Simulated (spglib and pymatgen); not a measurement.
# Ca₂MgPd₂: one structure

Ca2MgPd2: orthorhombic, a = 4.3185 Å, b = 5.9012 Å, c = 8.9092 Å, α = 90.00°, β = 90.00°, γ = 90.00°.

### Question
Give the spacings of the planes (102) and (2 -1 3) and the angle between them.

### Answer
d(102) = 3.101 Å, d(2 -1 3) = 1.675 Å, angle between normals 18.3°; both lie in the zone [2 1 -1].

### Question
Give the spacings of the planes (-1 -2 3) and (001) and the angle between them.

### Answer
d(-1 -2 3) = 1.884 Å, d(001) = 8.909 Å, angle between normals 50.6°; both lie in the zone [-2 1 0].

### Question
Compute d for (0 2 -1) and (-1 -1 3) and their interplanar angle.

### Answer
d(0 2 -1) = 2.801 Å, d(-1 -1 3) = 2.260 Å, angle between normals 127.1°; both lie in the zone [512].

Structure: Materials Project mp-1068035, relaxed with DFT. (spglib and pymatgen; tolerance 0.01 Å.)
